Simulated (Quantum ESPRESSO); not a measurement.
CaPbI4: field gradients at the nuclei

```xyz
6
Lattice="5.3289 -5.3750 0.0000 5.3289 5.3750 0.0000 0.0000 0.0000 4.7692" Properties=species:S:1:pos:R:3 pbc="T T T"
Ca     5.3289     0.0000     2.3846
Pb     0.0000     0.0000     0.0000
I      5.3289    -3.1809     2.3846
I      5.3289     3.1809     2.3846
I      3.2745     0.0000     0.0000
I      7.3834     0.0000     0.0000
```
The cell comes from the Materials Project (a computed structure). It is CaPbI4 in Cmmm; whether this form has been observed was not checked. Stability against distortions was not tested.

Convention: |Vzz| is the largest principal value, η_Q = (Vxx − Vyy)/Vzz, |C_Q| = |eQVzz/h|. Cores are frozen. Ca, Pb, I had no test against all-electron runs. Spin–orbit coupling is left out, a limit on Pb, I. Static lattice: thermal averaging is not included.

Quadrupole moments taken as inputs (sizes, barn, from the tables of PySCF and pymatgen): ⁴³Ca 0.0408, ¹²⁷I 0.696.

Q: What do the calculations give at each independent site (field gradients by the PAW reconstruction of the field gradient on a scalar-relativistic PBE ground state (a modified build of Quantum ESPRESSO, JTH datasets), 20 Ha, k-mesh 3×3×5 through Γ)?

A: 
```json
[
 {"site": "Ca (atom 1)", "site symmetry": "mmm", "Vzz (a.u.)": "-0.083", "η_Q": "0.43", "∣C_Q∣ (MHz)": "0.79 (⁴³Ca)"},
 {"site": "Pb (atom 2)", "site symmetry": "mmm", "Vzz (a.u.)": "0.555", "η_Q": "0.65", "∣C_Q∣ (MHz)": "–"},
 {"site": "I1 (atoms 3, 4)", "site symmetry": "m2m", "Vzz (a.u.)": "-3.035", "η_Q": "0.27", "∣C_Q∣ (MHz)": "496 (¹²⁷I)"},
 {"site": "I2 (atoms 5, 6)", "site symmetry": "2mm", "Vzz (a.u.)": "-2.516", "η_Q": "0.82", "∣C_Q∣ (MHz)": "412 (¹²⁷I)"}
]
```
